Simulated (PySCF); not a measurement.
Gas-phase reaction: SiCl + SiF4 + 3 Cl = 2 SiCl2F2

Computed with PySCF and rigid-rotor harmonic-oscillator thermochemistry at 1 bar. † marks an energy on the PBE0/def2-TZVP geometry and frequencies; other levels use their own. MP2 freezes the core. 6-31G* has spherical d functions here. Open shells (unrestricted): SiCl (multiplicity 2), Cl (multiplicity 2); the rest are closed-shell singlets. Spin-orbit splitting is ignored; it lowers the true energy and changes the entropy of SiCl, Cl. MP2 isn't extrapolated to the basis-set limit.

```tsv
level	ΔH°(298 K), kJ
HF/6-31G*	-830
MP2/def2-TZVPP†	-1205
PBE/def2-SVP	…
PBE0/def2-QZVP†	…
PBE0/def2-TZVP	-1163
```

Problem. Fill in the missing entries.

Solution. 
- PBE/def2-SVP, ΔH°(298 K), kJ: -1162
- PBE0/def2-QZVP†, ΔH°(298 K), kJ: -1161
